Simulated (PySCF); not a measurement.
Gas-phase reaction: Cl + O → ClO

Computed with PySCF and rigid-rotor harmonic-oscillator thermochemistry at 1 bar. The comparison is the NASA 1993 polynomial table, which mixes measured and estimated data. † marks an energy on the PBE0/def2-TZVP geometry and frequencies; other levels use their own. Open shells (unrestricted): Cl (multiplicity 2, electronic degeneracy 6), O (multiplicity 3, electronic degeneracy 9), ClO (multiplicity 2, electronic degeneracy 4). Spin-orbit splitting is ignored; it lowers the true energy and changes the entropy of Cl, O, ClO. B3LYP is the form with VWN-RPA correlation. The harmonic model lacks anharmonicity and excited electronic states, which grow with temperature; levels with a mode under 35 cm⁻¹ are left out. The table's entry may be an old estimate for ClO (not checked at source).

ΔH° and ΔS° at 298 K: table -269 kJ, -100 J/K; B3LYP/def2-TZVP† -272 kJ, -103 J/K; BLYP/def2-TZVP† -307 kJ, -103 J/K; M06-2X/def2-TZVP† -266 kJ, -103 J/K; PBE/def2-SVP -312 kJ, -103 J/K; PBE0/def2-QZVP† -280 kJ, -103 J/K.

With the heat capacities included, give log10 K at 500, 600, 800, 1000, 1400 K for each.


```csv
T (K),table,B3LYP/def2-TZVP†,BLYP/def2-TZVP†,M06-2X/def2-TZVP†,PBE/def2-SVP,PBE0/def2-QZVP†
500,22.9,23.0,26.6,22.4,27.2,23.8
600,18.1,18.2,21.2,17.7,21.7,18.9
800,12.2,12.2,14.5,11.8,14.9,12.7
1000,8.6,8.6,10.4,8.3,10.8,9.0
1400,4.5,4.5,5.7,4.2,6.0,4.8
```
Ten kJ in ΔG° is worth 1.04 decades in K at 500 K and 0.37 at 1400 K. Holding ΔH° and ΔS° at their 298 K values would give 4.8 (table), 4.8 (B3LYP/def2-TZVP†), 6.0 (BLYP/def2-TZVP†) at 1400 K.
